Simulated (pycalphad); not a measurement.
Source of the numbers: pycalphad with the COST 507 light-alloy database (1999); pressure 1 atm. The data set is of 1999 and partly superseded. Phase fractions are per mole of atoms.

Give the equilibrium state of Al-11.46Zn-35.35Sn (wt.%) at 800 K.

fcc, fraction 0.699, with 8.2 Zn, 0.48 Sn wt.%; liquid, fraction 0.301, with 14.6 Zn, 68.3 Sn wt.%.

Give the equilibrium state of Al-11.46Zn-35.35Sn (wt.%) at 375 K.


```
T = 375.00 K, P = 101325 Pa, N = 1 mol of atoms
G = -12291 J/mol, H = 2162 J/mol, S = 38.54 J/(mol K)  (SER reference)
chemical potentials (J/mol): Al -10893, Zn -15849, Sn -19457
phase             fraction      x(Al)      x(Zn)      x(Sn)
FCC_A1              0.8216     0.9813     0.0187    7.3e-07
BCT_A5              0.1223     0.0014     0.0031     0.9955
HCP_ZN              0.0561     0.0012     0.9988   4.14e-05
```

FCC_A1 is fcc; HCP_ZN is hcp (Zn); BCT_A5 is bct (Sn).
